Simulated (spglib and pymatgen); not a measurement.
Film: NaEuAsS4, Ama2 (No. 40), a = 10.0148 Å, b = 10.0296 Å, c = 6.8457 Å, α = β = γ = 90.00°.

Substrate: Ge, Fd-3m, origin choice 1 (No. 227), a = b = c = 5.6749 Å, α = β = γ = 90.00°; face (001).

**Question.** How well do low-index faces of NaEuAsS4 match Ge (001)? Give a small common cell within about 3 % in length and 1 % in angle.

**Answer.** Several could match; the one computed here: lattice matching after Zur and McGill, cells up to 250 Å², about 3 % in length and 1 % in angle, strain as put on the film; geometry alone, chemistry at the interface ignored.

```tsv
film face	film meshes	substrate meshes	area (Å²)	side 1 (Å)	side 2 (Å)	angle (°)	strain 1 (%)	strain 2 (%)
(100)	none	–	–	–	–	–	–	–
(010)	none	–	–	–	–	–	–	–
(001)	2	13	209.3	14.47	14.47	90.0	+2.1	+2.1
(110)	none	–	–	–	–	–	–	–
```

Ge: Coordinates from mp-32 of the Materials Project (computed, not measured).

Coordinates from mp-1104168 of the Materials Project (computed, not measured). Worked out with spglib and pymatgen to 0.01 Å.
